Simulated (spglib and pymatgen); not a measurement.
K3SnTe3 in P2₁/c

```cif
data_K12Sn4Te12
_chemical_formula_sum 'K12 Sn4 Te12'
_space_group_name_H-M_alt 'P21/c'
_space_group_IT_number 14
_space_group_name_Hall '-P 2ybc'
_cell_length_a 9.66051
_cell_length_b 13.76239
_cell_length_c 9.65844
_cell_angle_alpha 90.000
_cell_angle_beta 116.681
_cell_angle_gamma 90.000
loop_
_atom_site_label
_atom_site_type_symbol
_atom_site_symmetry_multiplicity
_atom_site_Wyckoff_symbol
_atom_site_fract_x
_atom_site_fract_y
_atom_site_fract_z
_atom_site_occupancy
K1 K 4 e 0.05484 0.28125 0.20478 1
K2 K 4 e 0.72364 0.06553 0.20376 1
K3 K 4 e 0.50073 0.15655 0.48855 1
Sn1 Sn 4 e 0.15301 0.99162 0.12363 1
Te1 Te 4 e 0.14406 0.02504 0.40060 1
Te2 Te 4 e 0.25942 0.80673 0.11965 1
Te3 Te 4 e 0.32929 0.13294 0.07514 1
```

### Question
Do the factor-group analysis of the Γ-point phonons.

### Answer
Point group 2/m, 28 atoms in the primitive cell, 84 modes. Γ = 21Ag + 21Bg + 21Au + 21Bu. Acoustic: Au + 2Bu. IR active: 20Au + 19Bu. Raman active: 21Ag + 21Bg. Silent: none. (Labels as in phonopy's character tables, standard setting.)

Coordinates from mp-540619 of the Materials Project (computed, not measured). By spglib and pymatgen, symprec 0.01 Å.
